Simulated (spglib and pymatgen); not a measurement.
Consider the following.

```
CELL_PARAMETERS angstrom
      0.00000     4.31810     4.31810
      4.31810     0.00000     4.31810
      4.31810     4.31810     0.00000
ATOMIC_POSITIONS crystal
  Na 0.50000 0.50000 0.50000
  Cr 0.00000 0.00000 0.00000
  H  0.18137 0.18137 0.45589
  H  0.81863 0.81863 0.54411
  H  0.81863 0.54411 0.81863
  H  0.18137 0.45589 0.18137
  H  0.18137 0.18137 0.18137
  H  0.81863 0.81863 0.81863
  H  0.54411 0.81863 0.81863
  H  0.45589 0.18137 0.18137
  N  0.25000 0.25000 0.25000
  N  0.75000 0.75000 0.75000
  F  0.77446 0.22554 0.77446
  F  0.22554 0.77446 0.22554
  F  0.77446 0.22554 0.22554
  F  0.22554 0.77446 0.77446
  F  0.77446 0.77446 0.22554
  F  0.22554 0.22554 0.77446
```

Problem. Determine the space group and list the independent atoms.

Solution. Cubic, point group m-3m, Pearson symbol cF72; the primitive cell holds 18 atoms. Sites, in one of the equivalent choices of origin:

Space group Fm-3m (No. 225); a = b = c = 8.6362 Å, α = β = γ = 90.00°

```tsv
atom	site	symmetry	x	y	z
Na	4b	m-3m	0.5000	0.5000	0.5000
Cr	4a	m-3m	0.0000	0.0000	0.0000
H	32f	.3m	0.1814	0.1814	0.1814
N	8c	-43m	0.2500	0.2500	0.2500
F	24e	4m.m	0.0000	0.0000	0.2255
```

Structure: Materials Project mp-976447, relaxed with DFT. Worked out with spglib and pymatgen to 0.01 Å.
